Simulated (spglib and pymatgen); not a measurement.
Cs₂CoI₄ in Pnma

```cif
data_Co4Cs8I16
_chemical_formula_sum 'Cs8 Co4 I16'
_space_group_name_H-M_alt 'Pnma'
_space_group_IT_number 62
_space_group_name_Hall '-P 2ac 2n'
_cell_length_a 11.13107
_cell_length_b 8.36565
_cell_length_c 14.64496
_cell_angle_alpha 90.000
_cell_angle_beta 90.000
_cell_angle_gamma 90.000
loop_
_atom_site_label
_atom_site_type_symbol
_atom_site_symmetry_multiplicity
_atom_site_Wyckoff_symbol
_atom_site_fract_x
_atom_site_fract_y
_atom_site_fract_z
_atom_site_occupancy
Cs1 Cs 4 c 0.02280 0.25000 0.83647 1
Cs2 Cs 4 c 0.36837 0.25000 0.10198 1
Co1 Co 4 c 0.26118 0.25000 0.42243 1
I1 I 4 c 0.49220 0.25000 0.39751 1
I2 I 4 c 0.18847 0.25000 0.59070 1
I3 I 8 d 0.17136 0.50336 0.34889 1
```

**Question.** Do the factor-group analysis of the Γ-point phonons.

**Answer.** Point group mmm, 28 atoms in the primitive cell, 84 modes. Γ = 13Ag + 8B1g + 13B2g + 8B3g + 8Au + 13B1u + 8B2u + 13B3u. Acoustic: B1u + B2u + B3u. IR active: 12B1u + 7B2u + 12B3u. Raman active: 13Ag + 8B1g + 13B2g + 8B3g. Silent: 8Au. (Labels as in phonopy's character tables, standard setting.)

The structure is the DFT-relaxed one (GGA, GGA+U or r2SCAN) of Materials Project entry mp-1192894. (spglib and pymatgen; tolerance 0.01 Å.)
